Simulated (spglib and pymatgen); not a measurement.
```cif
data_O56V16Yb16
_chemical_formula_sum 'Yb16 V16 O56'
_space_group_name_H-M_alt 'Fd-3m :1'
_space_group_IT_number 227
_space_group_name_Hall 'F 4d 2 3 -1d'
_cell_length_a 10.02543
_cell_length_b 10.02543
_cell_length_c 10.02543
_cell_angle_alpha 90.000
_cell_angle_beta 90.000
_cell_angle_gamma 90.000
loop_
_atom_site_label
_atom_site_type_symbol
_atom_site_symmetry_multiplicity
_atom_site_Wyckoff_symbol
_atom_site_fract_x
_atom_site_fract_y
_atom_site_fract_z
_atom_site_occupancy
Yb1 Yb 16 c 0.12500 0.12500 0.12500 1
V1 V 16 d 0.62500 0.62500 0.62500 1
O1 O 8 a 0.00000 0.00000 0.00000 1
O2 O 48 f 0.00000 0.00000 0.30905 1
```

Question: What layers does a cut along (110) meet, and what is the surface unit cell?

Answer: Surface mesh 7.089 Å × 10.025 Å, angle 90.0°, area 71.07 Å². The stacking repeats (up to a lateral shift) every 3.545 Å. Layers (atoms within 0.1 Å grouped), per mesh:

```json
[
 {"layer": "1", "height (Å)": "0.00", "atoms": "O4", "gap to next (Å)": "0.42"},
 {"layer": "2", "height (Å)": "0.42", "atoms": "V2 Yb2", "gap to next (Å)": "0.42"},
 {"layer": "3", "height (Å)": "0.84", "atoms": "O4", "gap to next (Å)": "1.35"},
 {"layer": "4", "height (Å)": "2.19", "atoms": "O6 V2 Yb2", "gap to next (Å)": "1.35"}
]
```

Coordinates from mp-18797 of the Materials Project (computed, not measured). (spglib and pymatgen; tolerance 0.01 Å.)
